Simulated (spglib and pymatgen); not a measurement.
Simulated powder pattern, Co Kα, λ = 1.79026 Å (kinematic, ideal powder, no thermal factors, no anomalous dispersion; the 14 strongest lines at most, above 1 %, up to 2θ = 90°):

| 2θ (°) | I/Imax (%) |
|---|---|
| 11.47 | 56 |
| 19.18 | 30 |
| 38.20 | 56 |
| 38.76 | 37 |
| 38.83 | 81 |
| 38.92 | 28 |
| 39.74 | 58 |
| 42.79 | 90 |
| 47.00 | 32 |
| 47.13 | 44 |
| 47.31 | 100 |
| 49.40 | 79 |
| 70.66 | 26 |
| 76.41 | 36 |

Question: Pick the candidate that matches the pattern.
A) Y3RuI3, P2₁/m (No. 11), a = 8.8188 Å, b = 4.2394 Å, c = 12.2525 Å, α = γ = 90.00°, β = 94.00°
B) Y2Ge2Ru, C2/m (No. 12), a = 10.7670 Å, b = 4.2845 Å, c = 10.1811 Å, α = γ = 90.00°, β = 118.40°
C) Y(SiRu)2, I4/mmm (No. 139), a = b = 4.1674 Å, c = 9.5403 Å, α = β = γ = 90.00°
D) Y(CuGe)2, I4/mmm (No. 139), a = b = 4.0307 Å, c = 10.2744 Å, α = β = γ = 90.00°

Answer: B, Y2Ge2Ru, C2/m (No. 12), a = 10.7670 Å, b = 4.2845 Å, c = 10.1811 Å, α = γ = 90.00°, β = 118.40°

Other candidates: Y(SiRu)2, DFT-relaxed, Materials Project mp-568673; Y(CuGe)2, DFT-relaxed, Materials Project mp-4520; Y3RuI3, DFT-relaxed, Materials Project mp-28747.

Structure: Materials Project mp-1207905, relaxed with DFT. Analysis: spglib and pymatgen, 0.01 Å.
